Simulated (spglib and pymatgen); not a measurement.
## Dy$_{2}$Sn$_{5}$Rh$_{3}$: one structure

The cell below is in an arbitrary setting: basis, origin, orientation and order of atoms are not standard.

```
CELL_PARAMETERS angstrom
      9.41043     1.97703    11.93282
      0.96600     1.91439    13.28396
     -3.97153    -7.46496   -25.16755
ATOMIC_POSITIONS crystal
  Dy 0.67714 0.75602 0.65779
  Dy 0.19574 0.27462 0.82529
  Dy 0.17714 0.25602 0.10959
  Dy 0.69574 0.77462 0.97929
  Rh 0.95934 0.03822 0.46609
  Rh 0.45934 0.53822 0.86569
  Rh 0.20544 0.28432 0.43849
  Rh 0.42284 0.50172 0.48529
  Rh 0.92284 0.00172 0.77349
  Rh 0.70544 0.78432 0.38549
  Sn 0.55494 0.63382 0.41519
  Sn 0.17104 0.24992 0.50809
  Sn 0.33774 0.41662 0.84199
  Sn 0.99054 0.06942 0.74249
  Sn 0.49054 0.56942 0.65169
  Sn 0.83774 0.91662 0.24659
  Sn 0.05494 0.13382 0.10779
  Sn 0.41774 0.49662 0.16489
  Sn 0.67104 0.74992 0.24709
  Sn 0.91774 0.99662 0.08369
```

Problem. Find the space group, the conventional cell and the occupied Wyckoff positions.

Solution. Orthorhombic, point group mm2, Pearson symbol oS40; the primitive cell holds 20 atoms. Sites, in one of the equivalent choices of origin:

Space group Cmc2₁ (No. 36); a = 4.398 Å, b = 26.550 Å, c = 7.335 Å, α = β = γ = 90.00°

```json
[
 {"atom": "Dy", "site": "4a", "symmetry": "m..", "x": "0.0000", "y": "0.1730", "z": "0.2553"},
 {"atom": "Dy", "site": "4a", "symmetry": "m..", "x": "0.0000", "y": "0.4759", "z": "0.2367"},
 {"atom": "Sn", "site": "4a", "symmetry": "m..", "x": "0.0000", "y": "0.1195", "z": "0.7306"},
 {"atom": "Sn", "site": "4a", "symmetry": "m..", "x": "0.0000", "y": "0.2954", "z": "0.0501"},
 {"atom": "Sn", "site": "4a", "symmetry": "m..", "x": "0.0000", "y": "0.5963", "z": "0.1145"},
 {"atom": "Sn", "site": "4a", "symmetry": "m..", "x": "0.0000", "y": "0.0477", "z": "0.3973"},
 {"atom": "Sn", "site": "4a", "symmetry": "m..", "x": "0.0000", "y": "0.2906", "z": "0.4773"},
 {"atom": "Rh", "site": "4a", "symmetry": "m..", "x": "0.0000", "y": "0.0502", "z": "0.0189"},
 {"atom": "Rh", "site": "4a", "symmetry": "m..", "x": "0.0000", "y": "0.2235", "z": "0.7650"},
 {"atom": "Rh", "site": "4a", "symmetry": "m..", "x": "0.0000", "y": "0.6059", "z": "0.4824"}
]
```

Structure: Materials Project mp-1106269, relaxed with DFT. (spglib and pymatgen; tolerance 0.01 Å.)
